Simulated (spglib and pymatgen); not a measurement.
```cif
data_Te4Y4
_chemical_formula_sum 'Y4 Te4'
_space_group_name_H-M_alt 'Fm-3m'
_space_group_IT_number 225
_space_group_name_Hall '-F 4 2 3'
_cell_length_a 6.16068
_cell_length_b 6.16068
_cell_length_c 6.16068
_cell_angle_alpha 90.000
_cell_angle_beta 90.000
_cell_angle_gamma 90.000
loop_
_atom_site_label
_atom_site_type_symbol
_atom_site_symmetry_multiplicity
_atom_site_Wyckoff_symbol
_atom_site_fract_x
_atom_site_fract_y
_atom_site_fract_z
_atom_site_occupancy
Y1 Y 4 a 0.00000 0.00000 0.00000 1
Te1 Te 4 b 0.50000 0.50000 0.50000 1
```

### Question
Decompose the zone-centre vibrations into irreducible representations and say which are IR or Raman active.

### Answer
Point group m-3m, 2 atoms in the primitive cell, 6 modes. Γ = 2T1u. Acoustic: T1u. IR active: T1u. Raman active: none. Silent: none. (Labels as in phonopy's character tables, standard setting.)

### Question
State what symmetry allows for the dielectric, piezoelectric and elastic tensors.

### Answer
```
Quantity                                                                               Result
------------------------  -------------------------------------------------------------------
Point group                                                                              m-3m
Centre of inversion                                                                       yes
Chiral (Sohncke) group                                                                     no
Spontaneous polarisation                                                            forbidden
Dielectric tensor                                       1 independent; non-zero ε11, ε22, ε33
Piezoelectric tensor                                                                 all zero
Elastic tensor            3 independent; non-zero C11, C12, C13, C22, C23, C33, C44, C55, C66
```

(Cartesian frame: a along x, b in the xy plane; Voigt indices.)

The structure is the DFT-relaxed one (GGA, GGA+U or r2SCAN) of Materials Project entry mp-1708. (spglib and pymatgen; tolerance 0.01 Å.)
